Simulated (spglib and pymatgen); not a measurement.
Simulated powder pattern, Co Kα, λ = 1.79026 Å (kinematic, ideal powder, no thermal factors, no anomalous dispersion; the 14 strongest lines at most, above 1 %, up to 2θ = 90°):

| 2θ (°) | I/Imax (%) |
|---|---|
| 19.39 | 92 |
| 27.91 | 13 |
| 32.36 | 32 |
| 33.63 | 22 |
| 34.79 | 11 |
| 39.37 | 100 |
| 42.54 | 12 |
| 43.78 | 18 |
| 44.71 | 29 |
| 56.12 | 23 |
| 57.68 | 32 |
| 58.97 | 15 |
| 59.96 | 14 |
| 66.65 | 11 |

Problem. Pick the candidate that matches the pattern.
A) K2TcBr6, Fm-3m (No. 225), a = b = c = 10.4263 Å, α = β = γ = 90.00°
B) K2PtBr4, P4/mmm (No. 123), a = b = 7.4055 Å, c = 4.3652 Å, α = β = γ = 90.00°
C) K2ReBr6, Fm-3m (No. 225), a = b = c = 10.4376 Å, α = β = γ = 90.00°
D) KAgBr3, R3c, hexagonal axes (No. 161), a = b = 7.6113 Å, c = 17.9658 Å, α = β = 90.00°, γ = 120.00°

Solution. D, KAgBr3, R3c, hexagonal axes (No. 161), a = b = 7.6113 Å, c = 17.9658 Å, α = β = 90.00°, γ = 120.00°

Other candidates: K2TcBr6, DFT-relaxed, Materials Project mp-1206472; K2ReBr6, DFT-relaxed, Materials Project mp-23021; K2PtBr4, DFT-relaxed, Materials Project mp-27243.

Coordinates from mp-998553 of the Materials Project (computed, not measured). By spglib and pymatgen, symprec 0.01 Å.
